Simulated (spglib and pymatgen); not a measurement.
**Gd$_{2}$CdPd$_{2}$ in P4/mbm**

Space group P4/mbm (No. 127); a = 7.728 Å, b = 7.728 Å, c = 3.762 Å, α = 90.00°, β = 90.00°, γ = 90.00°

```tsv
atom	site	symmetry	x	y	z
Gd	4h	m.2m	0.3272	0.1728	0.5000
Cd	2a	4/m..	0.0000	0.0000	0.0000
Pd	4g	m.2m	0.1286	0.3714	0.0000
```

All Gd atoms are moved by 0.15 Å along [010], the rest is kept.

Problem. Which space group has the crystal after this change?

Solution. Orthorhombic, point group mm2 (order 4, from 16), Pearson symbol oP10. Sites in one of the equivalent settings:

Space group Pmc2₁ (No. 26); a = 3.762 Å, b = c = 7.728 Å, α = β = γ = 90.00°

```
atom  site  symmetry       x       y       z
----  ----  --------  ------  ------  ------
Gd      2b       m..  0.5000  0.5772  0.3467
Gd      2b       m..  0.5000  0.0772  0.1922
Cd      2a       m..  0.0000  0.7500  0.0000
Pd      2a       m..  0.0000  0.3786  0.1286
Pd      2a       m..  0.0000  0.1214  0.8714
```

The structure is the DFT-relaxed one (GGA, GGA+U or r2SCAN) of Materials Project entry mp-603326. By spglib and pymatgen, symprec 0.01 Å.
